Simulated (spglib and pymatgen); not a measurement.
## Bi in P2₁/m

Space group P2₁/m (No. 11); a = 4.6133 Å, b = 4.5776 Å, c = 6.8121 Å, α = 90.00°, β = 102.82°, γ = 90.00°

| atom | site | symmetry | x | y | z |
|---|---|---|---|---|---|
| Bi | 2e | m | 0.1443 | 0.7500 | 0.2148 |
| Bi | 2e | m | 0.6772 | 0.2500 | 0.3179 |

Problem. How many optical modes are there at Γ, of which symmetry, and which show in IR and Raman spectra?

Solution. Point group 2/m, 4 atoms in the primitive cell, 12 modes. Γ = 4Ag + 2Bg + 2Au + 4Bu. Acoustic: Au + 2Bu. IR active: Au + 2Bu. Raman active: 4Ag + 2Bg. Silent: none. (Labels as in phonopy's character tables, standard setting.)

Problem. Which tensor components does the point group allow?

Solution. 
```
Quantity                                                                                                    Result
------------------------  ----------------------------------------------------------------------------------------
Point group                                                                                                    2/m
Centre of inversion                                                                                            yes
Chiral (Sohncke) group                                                                                          no
Spontaneous polarisation                                                                                 forbidden
Dielectric tensor                                                       4 independent; non-zero ε11, ε22, ε33, ε13
Piezoelectric tensor                                                                                      all zero
Elastic tensor            13 independent; non-zero C11, C12, C13, C15, C22, C23, C25, C33, C35, C44, C46, C55, C66
```

(Cartesian frame: b along y, a along x; Voigt indices.)

Structure: Materials Project mp-1067758, relaxed with DFT. Analysis: spglib and pymatgen, 0.01 Å.
